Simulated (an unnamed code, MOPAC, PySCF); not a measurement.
Two conformers of C4H10O (SMILES CCOCC), B3LYP-D3(BJ)/def2-TZVP minima.
Conformer 1 (charge 0, multiplicity 1, Z-matrix in Å and degrees):
```
O
C 1 1.4147
H 2 1.0998 1 109.84
H 2 1.0998 3 107.16 1 -119.26
C 1 1.4147 2 113.34 3 -58.64
H 5 1.0998 1 109.84 2 -58.59
H 5 1.0998 6 107.16 1 -119.26
C 5 1.5134 6 110.61 7 -120.66
H 8 1.0908 5 110.54 6 -60.69
H 8 1.0908 9 108.31 5 121.24
H 8 1.0915 9 108.52 10 117.62
C 2 1.5134 3 110.62 4 -120.66
H 12 1.0908 2 110.54 3 -60.63
H 12 1.0908 13 108.31 2 121.23
H 12 1.0915 13 108.52 14 117.62
```
Conformer 2 (charge 0, multiplicity 1, Z-matrix in Å and degrees):
```
O
C 1 1.4169
H 2 1.0973 1 110.78
H 2 1.0998 3 107.32 1 -119.58
C 1 1.4178 2 114.67 3 -65.36
H 5 1.0913 1 105.34 2 -165.28
H 5 1.0992 6 107.59 1 -116.98
C 2 1.5137 3 110.12 4 -120.49
H 8 1.0907 2 110.58 3 178.75
H 8 1.0909 9 108.29 2 -121.14
H 8 1.0916 9 108.63 10 -117.62
C 5 1.5226 6 109.91 7 -120.08
H 12 1.0908 5 112.00 6 176.48
H 12 1.0912 13 108.40 5 -121.95
H 12 1.0923 13 107.66 14 -117.06
```

No zero-point or thermal terms.

Rows in 3-21G carry no dispersion term and start afresh at each structure. The state that PM6 reach isn't checked.

The values were computed with the unnamed code (Gaussian orbitals); MOPAC for PM6 (differences of heats of formation); PySCF for 3-21G rows.

Task: One of these levels gives 1.44 kcal/mol for the electronic energy of conformer 2 less that of conformer 1. Name it.
(A) HF/3-21G
(B) PM6
(C) PBE/def2-TZVPP

Result: C, PBE/def2-TZVPP. The others give -1.90 (PM6), 0.77 (HF/3-21G)

The unnamed code is an electronic-structure program.
